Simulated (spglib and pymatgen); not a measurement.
Space group P-1 (No. 2); a = 7.0644 Å, b = 7.5154 Å, c = 9.0396 Å, α = 76.84°, β = 80.02°, γ = 75.48°

```json
[
 {"atom": "Ba", "site": "2i", "symmetry": "1", "x": "0.6306", "y": "0.1950", "z": "0.5827"},
 {"atom": "Ba", "site": "2i", "symmetry": "1", "x": "0.1030", "y": "0.3833", "z": "0.2430"},
 {"atom": "Te", "site": "2i", "symmetry": "1", "x": "0.6441", "y": "0.1132", "z": "0.0456"},
 {"atom": "P", "site": "2i", "symmetry": "1", "x": "0.1346", "y": "0.1205", "z": "0.6485"},
 {"atom": "P", "site": "2i", "symmetry": "1", "x": "0.6236", "y": "0.4786", "z": "0.1835"},
 {"atom": "O", "site": "2i", "symmetry": "1", "x": "0.2770", "y": "0.1476", "z": "0.4972"},
 {"atom": "O", "site": "2i", "symmetry": "1", "x": "0.3789", "y": "0.0713", "z": "0.1023"},
 {"atom": "O", "site": "2i", "symmetry": "1", "x": "0.8014", "y": "0.4697", "z": "0.0613"},
 {"atom": "O", "site": "2i", "symmetry": "1", "x": "0.9348", "y": "0.0638", "z": "0.3239"},
 {"atom": "O", "site": "2i", "symmetry": "1", "x": "0.2710", "y": "0.1101", "z": "0.7793"},
 {"atom": "O", "site": "2i", "symmetry": "1", "x": "0.0386", "y": "0.7088", "z": "0.3473"},
 {"atom": "O", "site": "2i", "symmetry": "1", "x": "0.5318", "y": "0.2987", "z": "0.1981"},
 {"atom": "O", "site": "2i", "symmetry": "1", "x": "0.4494", "y": "0.6510", "z": "0.1445"},
 {"atom": "O", "site": "2i", "symmetry": "1", "x": "0.6707", "y": "0.4773", "z": "0.3434"}
]
```

**Question.** List the strongest reflections for Mo Kα radiation (λ = 0.71073 Å).

**Answer.** Simulated powder pattern, Mo Kα, λ = 0.71073 Å (kinematic, ideal powder, no thermal factors, no anomalous dispersion; the 30 strongest lines at most, above 1 %, up to 2θ = 45°):

```tsv
2θ (°)	I/Imax (%)	hkl
6.00	22	(100)
9.15	41	(1 -1 0)
10.11	26	(-1 1 1)
10.31	40	(112)
11.43	18	(121)+(020)
11.48	60	(021)
11.68	26	(120)
11.71	61	(-1 0 2)
11.85	100	(0 -1 2)
12.02	13	(211)+(200)
12.12	76	(210)
13.30	20	(022)
13.35	21	(1 -1 2)
13.64	20	(1 2 -1)+(212)
14.08	28	(013)
14.30	36	(202)
14.42	22	(2 -1 0)
15.28	27	(-2 1 1)+(222)
17.57	15	(223)
18.06	14	(231)
18.63	13	(232)+(321)
18.96	16	(104)
19.22	24	(133)
19.31	33	(2 2 -2)+(302)
19.43	13	(1 -3 0)+(124)
20.97	15	(2 -2 2)
21.58	14	(3 1 -2)
21.81	32	(1 1 -4)+(141)
24.18	16	(400)+(422)
26.85	16	(3 -1 4)+(433)
```

Coordinates from mp-560742 of the Materials Project (computed, not measured). Worked out with spglib and pymatgen to 0.01 Å.
